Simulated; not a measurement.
# Pt(111) / 1 layer Rh(111) / Pt(111): resistance against film thickness, part 2 of 3

Wanted: interface resistance and thickness dependence for Pt(111) / 1 layer Rh(111) / Pt(111).

unnamed code; plane-wave DFT, LDA, PAW files; ballistic transport by layer matching (Landauer), zero bias; PAW set soft_1 (the session's first sound run).

So far. Step 2 (With 1 layer): The lead's potential steps by 1.2 meV from period to period, small in itself. The program estimates the junction's conductance to 2.5 % from the k-mesh, 1.8 % from the leads' distance from neutral and 2 % from their steps. Step 3 (With 3 layers, k-mesh 15×15×1, film layers 3): The conductance of the junction is 1.3e15 S/m², 6.9 % under the 1.4e15 S/m² of the last finished run.

## Step 4: With 5 layers, k-mesh 15×15×1, film layers 5

The stack now holds 5 film layers; the k-mesh follows the cell, and the energies span -0.27 to 0.27 eV.

System of this step: Pt(111) / 5 layers Rh(111) / Pt(111). The cell holds 15 atoms: 10 Pt and 5 Rh. Cell: a = 2.773 Å, b = 2.773 Å, c = 32.967 Å, α = 90.0°, β = 90.0°, γ = 120.0°. It derives from Pt and Rh. Regions: lead, 10 atoms (10 Pt); films, 5 atoms (5 Rh). The structure is stacked along c, and the current runs across the ab planes.

The input, input.yaml:

```yaml
crystal:
  lattice:
    - [2.7731313745, 0.0, 0.0]
    - [-1.3865656872, 2.4016022183, 0.0]
    - [0.0, 0.0, 32.9666115713]
  atoms:
    - { symbol: Pt, position: [0.0, 0.0, 0.0343415986] }
    - { symbol: Pt, position: [0.3333333333, 0.6666666667, 0.1030247959] }
    - { symbol: Pt, position: [0.6666666667, 0.3333333333, 0.1717079932] }
    - { symbol: Pt, position: [0.0, 0.0, 0.2403911904] }
    - { symbol: Rh, position: [0.3333333333, 0.6666666667, 0.3060495918] }
    - { symbol: Rh, position: [0.6666666667, 0.3333333333, 0.3686831973] }
    - { symbol: Rh, position: [0.0, 0.0, 0.4313168027] }
    - { symbol: Rh, position: [0.3333333333, 0.6666666667, 0.4939504082] }
    - { symbol: Rh, position: [0.6666666667, 0.3333333333, 0.5565840137] }
    - { symbol: Pt, position: [0.0, 0.0, 0.622242415] }
    - { symbol: Pt, position: [0.3333333333, 0.6666666667, 0.6909256123] }
    - { symbol: Pt, position: [0.6666666667, 0.3333333333, 0.7596088096] }
    - { symbol: Pt, position: [0.0, 0.0, 0.8282920068] }
    - { symbol: Pt, position: [0.3333333333, 0.6666666667, 0.8969752041] }
    - { symbol: Pt, position: [0.6666666667, 0.3333333333, 0.9656584014] }
kpoints:
  mp_grid: { grid: [15, 15, 1] }
hamiltonian:
  xc: lda
  pseudopotentials: { kind: paw, paw: { folder: soft_1 }, xc_functional: pbe }
scf:
  occupations: { method: fermi_dirac, width: 0.1 }
output:
  transmission:
    leads: [[0, 1]]
    kmesh: [30, 30]
    e_range: [-0.27, 0.27]
    de: 0.036
  write_potential: true
  write_density: true
  volumetric_format: npy
```

On the command line:

```bash
dft run input.yaml --threads 4 --pin off --max-ram 8192MiB --backend cpu --events-out ev --progress --plain --runs-dir out
```

Numbers of over 12 decimals in the logs are rounded to 6 here.

Output:

```text
[...]
Crystal: 15 atoms, lattice volume = 219.556 Å³
Basis set: ecut = 420 eV, 4323 PW (Γ)
Bands: 159, of which v1, the nominal top of the filled ones, is band 133 counted from 1 (132 counted from 0)
Symmetry: 12 space group operations
[...]
k-points: 27 of 225
[...]
--- Transmission ---
  basis      : 61 plane waves across, 59 finite elements along
  points     : 91, standing for a mesh of 30 x 30
[...]
filled         : 16.3 meV over the level at which it is neutral
    channels       : 1.678889e0 a spin
[...]
slowest decay  : 0.0487 /Å at (0.3667, 0.2667)
  junction   : crystal 0 to crystal 0, -1.57 to 29.14 Å
    transmission   : 1.037698e0 a spin
[...]
resistance     : 3.3748e-4 Ω µm² beyond half of each lead's own
[key lines of the parts left out:]
SCF converged after 11 iterations
Free energy (F): -153856.126312 eV
Fermi energy:    22.748126 eV
```

Elapsed: 2 min, on 4 threads of Arm Neoverse V1, shared host; peak memory 1.3 GiB.

Numbers from this step:

* free energy: -153856.1263 eV
* energy at zero smearing: -153855.7363 eV
* Fermi energy: 22.75 eV
* step of the lead's potential: 1.7 meV
* ballistic conductance of the lead: 2.02e15 S/m²
* estimated errors of the lead's conductance: 0, 2.8, 2.5 % (band edges, k-mesh, distance from neutral)
* lead conductance per cell: 1.739 G₀
* conductance of the junction: 1.20e15 S/m²
* junction conductance per cell: 1.034 G₀
* estimated errors of the junction's conductance: 0.1, 0.6, 3.3, 1.3, 1.3 % (energy step, band edges, k-mesh, leads' steps, distance from neutral)
* area resistance that the stack adds (contact term taken off, spin by spin): 0.3375 fΩ m²

Per spin. The transmission, zone mean by energy, zero at the Fermi level:

```
energy (eV)  transmission, zone mean
     -0.270                     1.20
     -0.234                     1.24
     -0.198                     1.24
     -0.162                     1.24
     -0.126                     1.20
     -0.090                     1.13
     -0.054                     1.07
     -0.018                     1.05
      0.018                     1.04
      0.054                    0.991
      0.090                    0.946
      0.126                    0.892
      0.162                    0.864
      0.198                    0.841
      0.234                    0.800
      0.270                    0.796
```

The conductance of the junction is 1.2e15 S/m², 10 % under the 1.3e15 S/m² of the last finished run.

## Step 5: With 7 layers, k-mesh 15×15×1, film layers 7

The stack now holds 7 film layers; the k-mesh follows the cell, and the energies span -0.27 to 0.27 eV.

System of this step: Pt(111) / 7 layers Rh(111) / Pt(111). The cell holds 15 atoms: 8 Pt and 7 Rh. Cell: a = 2.773 Å, b = 2.773 Å, c = 32.568 Å, α = 90.0°, β = 90.0°, γ = 120.0°. It derives from Pt and Rh. Regions: lead, 8 atoms (8 Pt); films, 7 atoms (7 Rh). The structure is stacked along c, and the current runs across the ab planes.

input.yaml, the sections that differ from step 4:

```yaml
crystal:
  lattice:
    - [2.7731313745, 0.0, 0.0]
    - [-1.3865656872, 2.4016022183, 0.0]
    - [0.0, 0.0, 32.5677424855]
  atoms:
    - { symbol: Pt, position: [0.0, 0.0, 0.0347621928] }
    - { symbol: Pt, position: [0.3333333333, 0.6666666667, 0.1042865784] }
    - { symbol: Pt, position: [0.6666666667, 0.3333333333, 0.1738109639] }
    - { symbol: Pt, position: [0.0, 0.0, 0.2433353495] }
    - { symbol: Rh, position: [0.3333333333, 0.6666666667, 0.3097978934] }
    - { symbol: Rh, position: [0.6666666667, 0.3333333333, 0.3731985956] }
    - { symbol: Rh, position: [0.0, 0.0, 0.4365992978] }
    - { symbol: Rh, position: [0.3333333333, 0.6666666667, 0.5] }
    - { symbol: Rh, position: [0.6666666667, 0.3333333333, 0.5634007022] }
    - { symbol: Rh, position: [0.0, 0.0, 0.6268014044] }
    - { symbol: Rh, position: [0.3333333333, 0.6666666667, 0.6902021066] }
    - { symbol: Pt, position: [0.6666666667, 0.3333333333, 0.7566646505] }
    - { symbol: Pt, position: [0.0, 0.0, 0.8261890361] }
    - { symbol: Pt, position: [0.3333333333, 0.6666666667, 0.8957134216] }
    - { symbol: Pt, position: [0.6666666667, 0.3333333333, 0.9652378072] }
# kpoints, hamiltonian, scf, output: as in step 4
```

Output:

```text
[...]
Crystal: 15 atoms, lattice volume = 216.900 Å³
Basis set: ecut = 420 eV, 4261 PW (Γ)
Bands: 158, of which v1, the nominal top of the filled ones, is band 132 counted from 1 (131 counted from 0)
Symmetry: 12 space group operations
[...]
k-points: 27 of 225
[...]
--- Transmission ---
  basis      : 61 plane waves across, 59 finite elements along
  points     : 91, standing for a mesh of 30 x 30
[...]
filled         : 13.3 meV over the level at which it is neutral
    channels       : 1.678889e0 a spin
[...]
slowest decay  : 0.0416 /Å at (0.3667, 0.2667)
  junction   : crystal 0 to crystal 0, 0.70 to 31.00 Å
    transmission   : 1.099255e0 a spin
[...]
resistance     : 2.9234e-4 Ω µm² beyond half of each lead's own
[key lines of the parts left out:]
SCF converged after 11 iterations
Free energy (F): -141920.730373 eV
Fermi energy:    22.618347 eV
```

The job ended after 99 s (4 threads; peak memory 1.3 GiB; 5.4 min of CPU time).

This step gave:

```
free energy                                                                : -141920.7304 eV
energy at zero smearing                                                    : -141920.3505 eV
Fermi energy                                                               : 22.62 eV
step of the lead's potential                                               : 1.9 meV
ballistic conductance of the lead                                          : 2.03e15 S/m²
estimated errors of the lead's conductance                                 : 0, 2.8, 2 % (band edges, k-mesh, distance from neutral)
lead conductance per cell                                                  : 1.748 G₀
conductance of the junction                                                : 1.28e15 S/m²
junction conductance per cell                                              : 1.097 G₀
estimated errors of the junction's conductance                             : 0, 0.1, 2.7, 1.3, 1 % (energy step, band edges, k-mesh, leads' steps, distance from neutral)
area resistance that the stack adds (contact term taken off, spin by spin) : 0.2923 fΩ m²
```

Per spin. Table of transmission, zone mean by energy, zero at the Fermi level:

```
energy (eV)  transmission, zone mean
     -0.270                     1.22
     -0.234                     1.25
     -0.198                     1.26
     -0.162                     1.26
     -0.126                     1.22
     -0.090                     1.18
     -0.054                     1.11
     -0.018                     1.12
      0.018                     1.10
      0.054                     1.02
      0.090                     1.00
      0.126                    0.978
      0.162                    0.940
      0.198                    0.916
      0.234                    0.880
      0.270                    0.815
```

The conductance of the junction is 1.3e15 S/m², 6.1 % over the 1.2e15 S/m² of the last finished run.

## Step 6: With 9 layers, k-mesh 15×15×1, film layers 9

The stack now holds 9 film layers; the k-mesh follows the cell, and the energies span -0.27 to 0.27 eV.

System of this step: Pt(111) / 9 layers Rh(111) / Pt(111). The cell holds 18 atoms: 9 Pt and 9 Rh. Cell: a = 2.773 Å, b = 2.773 Å, c = 38.962 Å, α = 90.0°, β = 90.0°, γ = 120.0°. It derives from Pt and Rh. Regions: lead, 9 atoms (9 Pt); films, 9 atoms (9 Rh). The structure is stacked along c, and the current runs across the ab planes.

input.yaml, the sections that differ from step 5:

```yaml
crystal:
  lattice:
    - [2.7731313745, 0.0, 0.0]
    - [-1.3865656872, 2.4016022183, 0.0]
    - [0.0, 0.0, 38.9616302569]
  atoms:
    - { symbol: Pt, position: [0.0, 0.0, 0.0290574633] }
    - { symbol: Pt, position: [0.3333333333, 0.6666666667, 0.08717239] }
    - { symbol: Pt, position: [0.6666666667, 0.3333333333, 0.1452873167] }
    - { symbol: Pt, position: [0.0, 0.0, 0.2034022434] }
    - { symbol: Rh, position: [0.3333333333, 0.6666666667, 0.2589577989] }
    - { symbol: Rh, position: [0.6666666667, 0.3333333333, 0.3119539834] }
    - { symbol: Rh, position: [0.0, 0.0, 0.3649501678] }
    - { symbol: Rh, position: [0.3333333333, 0.6666666667, 0.4179463522] }
    - { symbol: Rh, position: [0.6666666667, 0.3333333333, 0.4709425367] }
    - { symbol: Rh, position: [0.0, 0.0, 0.5239387211] }
    - { symbol: Rh, position: [0.3333333333, 0.6666666667, 0.5769349055] }
    - { symbol: Rh, position: [0.6666666667, 0.3333333333, 0.62993109] }
    - { symbol: Rh, position: [0.0, 0.0, 0.6829272744] }
    - { symbol: Pt, position: [0.3333333333, 0.6666666667, 0.7384828299] }
    - { symbol: Pt, position: [0.6666666667, 0.3333333333, 0.7965977566] }
    - { symbol: Pt, position: [0.0, 0.0, 0.8547126833] }
    - { symbol: Pt, position: [0.3333333333, 0.6666666667, 0.91282761] }
    - { symbol: Pt, position: [0.6666666667, 0.3333333333, 0.9709425367] }
# kpoints, hamiltonian, scf, output: as in step 5
```

Output:

```text
[...]
Crystal: 18 atoms, lattice volume = 259.483 Å³
Basis set: ecut = 420 eV, 5099 PW (Γ)
Bands: 189, of which v1, the nominal top of the filled ones, is band 158 counted from 1 (157 counted from 0)
Symmetry: 12 space group operations
[...]
k-points: 27 of 225
[...]
--- Transmission ---
  basis      : 61 plane waves across, 70 finite elements along
  points     : 91, standing for a mesh of 30 x 30
[...]
filled         : 17.8 meV over the level at which it is neutral
    channels       : 1.678889e0 a spin
[...]
slowest decay  : 0.0524 /Å at (0.3667, 0.2667)
  junction   : crystal 0 to crystal 0, -0.70 to 36.00 Å
    transmission   : 9.705852e-1 a spin
[...]
resistance     : 3.6563e-4 Ω µm² beyond half of each lead's own
[key lines of the parts left out:]
SCF converged after 11 iterations
Free energy (F): -166724.228171 eV
Fermi energy:    22.586555 eV
```

The job ended after 2.1 min (4 threads; peak memory 1.7 GiB).

This step gave:

- free energy: -166724.2282 eV
- energy at zero smearing: -166723.7727 eV
- Fermi energy: 22.59 eV
- step of the lead's potential: 2.4 meV
- ballistic conductance of the lead: 2.02e15 S/m²
- estimated errors of the lead's conductance: 0, 2.8, 2.7 % (band edges, k-mesh, distance from neutral)
- lead conductance per cell: 1.735 G₀
- conductance of the junction: 1.16e15 S/m²
- junction conductance per cell: 0.9983 G₀
- estimated errors of the junction's conductance: 0.3, 0.3, 3.4, 1.8, 1.8 % (energy step, band edges, k-mesh, leads' steps, distance from neutral)
- area resistance that the stack adds (contact term taken off, spin by spin): 0.3656 fΩ m²

Per spin. Transmission, zone mean against energy, zero at the Fermi level:

```
energy (eV)  transmission, zone mean
     -0.270                     1.16
     -0.234                     1.17
     -0.198                     1.14
     -0.162                     1.14
     -0.126                     1.14
     -0.090                     1.13
     -0.054                     1.05
     -0.018                     1.01
      0.018                    0.971
      0.054                    0.972
      0.090                    0.949
      0.126                    0.924
      0.162                    0.906
      0.198                    0.870
      0.234                    0.821
      0.270                    0.800
```

The conductance of the junction is 1.2e15 S/m², 9.0 % under the 1.3e15 S/m² of the last finished run.

## Step 7: Cost and result by level

Times are for 4 threads of Arm Neoverse V1, shared host. The series side by side:

```
no.  film layers  area resistance that the stack adds (contact term taken off, spin by spin) (fΩ m²)  conductance of the junction (S/m²)     time  memory (GiB)
  1            1                                                                              0.2029                             1.44e15  2.3 min          0.83
  2            3                                                                              0.2531                             1.34e15     73 s          0.94
  3            5                                                                              0.3375                             1.20e15    2 min           1.3
  4            7                                                                              0.2923                             1.28e15     99 s           1.3
  5            9                                                                              0.3656                             1.16e15  2.1 min           1.7
```

(Continued in part 3 of 3.)

[Logs are printed without paths, hosts, clocks, repeated set-up lines and the standing remarks that a program may print on its own settings, such as how far it seeks lower states.]

[Hosts, paths, dates, database ids (printed as entryN), source tags and the programs' standing remarks are cut or masked in the printed files.]
